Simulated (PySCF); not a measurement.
Mg(GeH3)(OSiH3) (GeH6MgOSi), SMILES [SiH3][O][Mg][GeH3]. Atoms are numbered in the order given.

```xyz
10

Mg     0.0000     0.0000    -0.2358
Ge     0.0000     0.0000     2.3302
H      0.7873     1.1900     2.9363
H     -1.4242     0.0868     2.9363
H      0.6369    -1.2768     2.9363
O      0.0000     0.0000    -2.0402
Si     0.0000     0.0000    -3.6816
H      0.6982    -1.2075    -4.2271
H      0.6966     1.2084    -4.2271
H     -1.3948    -0.0009    -4.2271
```
Charge 0, spin multiplicity 1.

Geometry: B3LYP-D3(BJ)/def2-SVP. The structure was generated by enumeration; whether it is a known compound was not checked. Other conformers were not sampled.

Method: B3LYP-D3(BJ)/def2-SVP (PySCF).

Frequencies are harmonic and unscaled.

A small imaginary wavenumber (i) marks a very flat motion, where grid noise or a shallow saddle decides the sign.

Modes within 1.5 cm⁻¹ of each other (mostly degenerate sets) share a row, with their intensities summed.

| mode | ν (cm⁻¹) | IR (km/mol) | Raman (Å⁴/amu) | depolarisation | moving atoms (share of kinetic energy) |
|---|---|---|---|---|---|
| 1 | 21i | 0.0 | 0.0 | – | H 100 % |
| 2–3 | 51 | 4.7 | 0.9 | 0.75 | Mg 36 %, O 26 %, Si 18 %, H 15 % |
| 4–5 | 134 | 72.3 | 3.1 | 0.75 | O 47 %, Mg 42 %, H 10 % |
| 6 | 198 | 0.0 | 21.0 | 0.17 | Ge 46 %, Si 29 %, O 13 %, Mg 8 % |
| 7–8 | 369 | 0.6 | 0.1 | 0.75 | H 90 % |
| 9 | 554 | 21.3 | 1.2 | 0.71 | Mg 69 %, Si 25 % |
| 10–11 | 740 | 129.1 | 18.1 | 0.75 | H 83 %, Si 10 % |
| 12 | 793 | 338.7 | 12.1 | 0.04 | H 97 % |
| 13–14 | 893 | 77.8 | 41.3 | 0.75 | H 99 % |
| 15–16 | 964 | 180.1 | 57.0 | 0.75 | H 96 % |
| 17 | 1015 | 448.3 | 24.0 | 0.74 | H 88 %, Si 11 % |
| 18 | 1070 | 426.4 | 6.1 | 0.18 | O 76 %, Si 14 % |
| 19 | 2080 | 97.6 | 280.1 | 0.00 | H 99 % |
| 20–21 | 2086 | 261.6 | 382.3 | 0.75 | H 98 % |
| 22–23 | 2181 | 399.1 | 203.5 | 0.75 | H 96 % |
| 24 | 2196 | 133.2 | 237.5 | 0.00 | H 99 % |
